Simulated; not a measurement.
Bond length: PBE against PBE0 for 11 species with C–N bonds (Å; each level at its own relaxed geometries; where no basis is named, def2-TZVP; DFT functionals carry a dispersion term only where D3 is named).

```csv
species,quantity,PBE,PBE0,PBE − PBE0
"C2H11NSi2 (SMILES CC(N)([SiH3])[SiH3]), singlet",mean C–N bond,1.479,1.467,+0.012
"[AlH2(NMe3)]+, singlet",mean C–N bond,1.499,1.485,+0.014
"C2H7NSi (SMILES [H]/N=C\[SiH2]C), singlet",mean C–N bond,1.283,1.270,+0.012
"CH7NSi (SMILES NC[SiH3]), singlet",mean C–N bond,1.471,1.458,+0.013
"C2H9NSi (SMILES CN(C)[SiH3]), singlet",mean C–N bond,1.454,1.442,+0.011
"AlH3(NMe3), singlet",mean C–N bond,1.481,1.468,+0.013
"C2H6GaN (SMILES C=[C](N)[GaH2]), singlet",mean C–N bond,1.388,1.381,+0.007
"C2H5NSi (SMILES C[SiH2]C#N), singlet",mean C–N bond,1.166,1.152,+0.013
"C2H8GaN (SMILES C[N](C)[GaH2]), singlet",mean C–N bond,1.451,1.440,+0.011
"CH6AlN (SMILES C[NH][AlH2]), singlet",mean C–N bond,1.458,1.447,+0.011
"C2H8AlN (SMILES C[N](C)[AlH2]), singlet",mean C–N bond,1.454,1.443,+0.011
```

Over these rows PBE lies above PBE0 in 11 and below it in 0. Mean signed difference +0.012 Å (median +0.012), mean absolute 0.012 Å. Range: +0.007 (C2H6GaN (SMILES C=[C](N)[GaH2]), singlet) to +0.014 ([AlH2(NMe3)]+, singlet); nearest: C2H6GaN (SMILES C=[C](N)[GaH2]), singlet.

PBE0 is itself an approximate functional, so these are differences between two approximations. How the rows were picked: each rests on the lowest structure that PBE0 found for a species, here main-group singlets alone whose bonds of this kind lie within 0.06 Å of each other, and only if it has the bonds drawn (isomer and cluster sets apart). 13 such values of this class stand on points that pass the checks (modes over 15 cm⁻¹, clear bonding, no singlet with degenerate open orbitals and, where defined, T1 under 0.022 for singlets or 0.03 for open shells and <S²> within 0.1 of the pure value); species with a large T1 in CCSD(T) are not taken. For 13 of them PBE reaches like points (same bonds, angles within 12°, torsions within 30°, angle sums at three-coordinate atoms within 8°) that pass too. These 11, one a species, are a random draw from those not tabulated elsewhere. Differences are taken before rounding.

C2H6GaN (SMILES C=[C](N)[GaH2]), singlet: The multiplicity was held at 1; other spin states were not compared, and one may lie lower.
